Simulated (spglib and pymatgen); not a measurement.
## Cs$_{2}$InBiBr$_{6}$: a form to analyse

```
CELL_PARAMETERS angstrom
      0.00000     5.97530     5.97530
      5.97530     0.00000     5.97530
      5.97530     5.97530     0.00000
ATOMIC_POSITIONS crystal
  Cs 0.75000 0.75000 0.75000
  Cs 0.25000 0.25000 0.25000
  In 0.50000 0.50000 0.50000
  Bi 0.00000 0.00000 0.00000
  Br 0.75846 0.24154 0.24154
  Br 0.24154 0.75846 0.75846
  Br 0.24154 0.75846 0.24154
  Br 0.75846 0.24154 0.75846
  Br 0.24154 0.24154 0.75846
  Br 0.75846 0.75846 0.24154
```

Convert this structure to an XYZ file.


```xyz
10
Lattice="0.0000 5.9753 5.9753 5.9753 0.0000 5.9753 5.9753 5.9753 0.0000" Properties=species:S:1:pos:R:3 pbc="T T T"
Cs     8.9629     8.9629     8.9629
Cs     2.9876     2.9876     2.9876
In     5.9753     5.9753     5.9753
Bi     0.0000     0.0000     0.0000
Br     2.8865     5.9753     5.9753
Br     9.0640     5.9753     5.9753
Br     5.9753     2.8865     5.9753
Br     5.9753     9.0640     5.9753
Br     5.9753     5.9753     2.8865
Br     5.9753     5.9753     9.0640
```

Structure: Materials Project mp-1112892, relaxed with DFT. (spglib and pymatgen; tolerance 0.01 Å.)
